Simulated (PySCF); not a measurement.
Gas-phase reaction: 2 CH3SiHCl2 + 2 C3H4 (propyne) = Si(CH3)4 + 4 CH + SiCl4

Method: PySCF energies (xtb for GFN2) plus ideal-gas RRHO corrections (1 bar). † marks an energy on the PBE0/def2-TZVP geometry and frequencies; other levels use their own. 6-31G* has spherical d functions here. Open shells (unrestricted): CH (multiplicity 2, electronic degeneracy 4); the rest are closed-shell singlets. GFN2 has no spin-polarisation term. Spin-orbit splitting is ignored; it lowers the true energy and changes the entropy of CH. B3LYP is the form with VWN-RPA correlation. The harmonic model lacks anharmonicity and excited electronic states, which grow with temperature; levels with a mode under 35 cm⁻¹ are left out. Internal rotation in CH3SiHCl2, Si(CH3)4 is treated as a harmonic vibration of one conformer, which makes the entropy rough. Warning, spin contamination: CH (B3LYP/def2-TZVP†, M06-2X/def2-TZVP†, PBE/def2-SVP, PBE0/def2-SVP†, PBE0/def2-TZVP, LDA/def2-TZVP†, ωB97M-V/def2-TZVP†, ωB97X-V/def2-TZVP†).

| level | ΔE electronic, kJ | ΔH°(298 K), kJ | ΔS°(298 K), J/K | ΔG°(2000 K), kJ |
|---|---|---|---|---|
| B3LYP/6-31G* | 1983 | 1925 | 266 | 1345 |
| B3LYP/def2-TZVP† | 1966 | 1908 | 268 | 1324 |
| GFN2-xTB | 2515 | 2465 | 273 | 1881 |
| M06-2X/def2-TZVP† | 2000 | 1943 | 268 | 1358 |
| PBE/def2-SVP | 2105 | 2050 | 268 | 1469 |
| PBE0/def2-SVP† | 2044 | 1986 | 268 | 1402 |
| PBE0/def2-TZVP | 2010 | 1952 | 268 | 1368 |
| LDA/def2-TZVP† | 2319 | 2262 | 268 | 1677 |
| ωB97M-V/def2-TZVP† | 1969 | 1911 | 268 | 1326 |
| ωB97X-V/def2-TZVP† | 1955 | 1898 | 268 | 1313 |
ΔH° is lowest at ωB97X-V/def2-TZVP† and highest at GFN2-xTB. No reference value is set beside these.
